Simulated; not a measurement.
# Cost against accuracy: basis.ecutwfc for CsI (Fm-3m, 2 atoms in the cell)

```yaml
crystal:
  lattice:
    - [0.00000, 3.75956, 3.75956]
    - [3.75956, 0.00000, 3.75956]
    - [3.75956, 3.75956, 0.00000]
  atoms:
    - { symbol: I, position: [0.00000, 0.00000, 0.00000] }
    - { symbol: Cs, position: [0.50000, 0.50000, 0.50000] }
```

Method: r2SCAN, harder PAW files (source: dft) made with PBE (plane waves).

Base settings: basis.ecutwfc = 520 eV; kpoints.mp_grid.grid = 4 4 4; hamiltonian.xc = r2scan; hamiltonian.pseudopotentials = {kind: paw, source: dft}; scf.occupations.method = cold; scf.occupations.width = 0.2 eV.

Misses are taken against the tightest run, 1040 eV, which need not be fully converged itself. The energy is the free energy per atom.

The count of work is k-points × plane waves × bands × iterations; it is no time, and leaves out set-up, grids and terms that scale otherwise. 

The program's pressure holds its estimate of the finite-basis (Pulay) stress, which hides part of the cutoff error; the uncorrected pressure shows it.

The starting cell was generated: these elements placed on a structure prototype, without a prior relaxation; it need not be a known phase or ordering of this composition. Spin-orbit coupling is off. The program's pressure includes its estimate of the finite-basis (Pulay) stress.

The runs (basis.ecutwfc): 210 eV | 260 eV | 310 eV | 365 eV | 415 eV | 470 eV | 520 eV | 600 eV | 675 eV | 780 eV | 910 eV | 1040 eV.

### Question
Which is the coarsest setting among those run that, with all tighter ones, holds the energy within 5 meV/atom of the reference, and what does it save?

### Answer
470 eV, off by 4.4 meV/atom; it needs 0.31 of the reference's count of work.

### Question
Which is the coarsest setting among those run that, with all tighter ones, holds the energy within 1 meV/atom of the reference, and what does it save?

### Answer
780 eV, off by 0.74 meV/atom; its saving against the reference is no more than about a factor of 2 in the count of work.

### Question
What does the step from 415 eV to 910 eV buy?

### Answer
It takes the miss in the energy from 25 to 0.31 meV/atom, for 3.2 times the count of work.

| basis.ecutwfc | energy less reference (meV/atom) | pressure less reference (GPa) | gap on the mesh less reference (eV) | uncorrected pressure less reference (GPa) | count of work / reference |
|---|---|---|---|---|---|
| 210 eV | 19676.70 | -2.02 | -0.125 | -244.85 | 0.091 |
| 260 eV | 4569.21 | -0.26 | -0.055 | -71.71 | 0.12 |
| 310 eV | 973.19 | -0.10 | -0.005 | -19.41 | 0.17 |
| 365 eV | 154.05 | -0.01 | 0.000 | -4.00 | 0.21 |
| 415 eV | 24.72 | 0.00 | 0.000 | -0.77 | 0.26 |
| 470 eV | 4.35 | 0.00 | 0.000 | -0.08 | 0.31 |
| 520 eV | 2.65 | 0.00 | 0.000 | -0.01 | 0.36 |
| 600 eV | 1.84 | 0.00 | 0.000 | -0.01 | 0.44 |
| 675 eV | 1.28 | 0.00 | 0.000 | 0.00 | 0.54 |
| 780 eV | 0.74 | 0.00 | 0.000 | 0.00 | 0.65 |
| 910 eV | 0.31 | 0.00 | 0.000 | 0.00 | 0.83 |
| 1040 eV | 0.00 | 0.00 | 0.000 | 0.00 | 1.0 |

Keys are those of the program.
